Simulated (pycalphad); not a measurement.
Source of the numbers: pycalphad with the COST 507 light-alloy database (1999); pressure 1 atm. These are 1990s assessments: newer ones move some temperatures and phases. Kinetics are ignored, which matters at the lower temperatures.

## Al-5.458Cu-0.1803Li (wt.%): equilibrium cooling sequence

```tsv
T (°C)	phases above	phases below
646.2	liquid	fcc + liquid
546.4	fcc + liquid	fcc
538.4	fcc	ALCU_THETA + fcc
384.4	ALCU_THETA + fcc	ALCULI_TB + ALCU_THETA + fcc
260.0	ALCULI_TB + ALCU_THETA + fcc	ALCULI_TB + fcc
```

Changes were sought between steps of 25 K, so a narrower field can be missed.

Database names, with the compositions (at.%) that they take in these runs: ALCU_THETA: Al 67 Cu 32; ALCULI_TB: Al 60 Cu 32 Li 8.
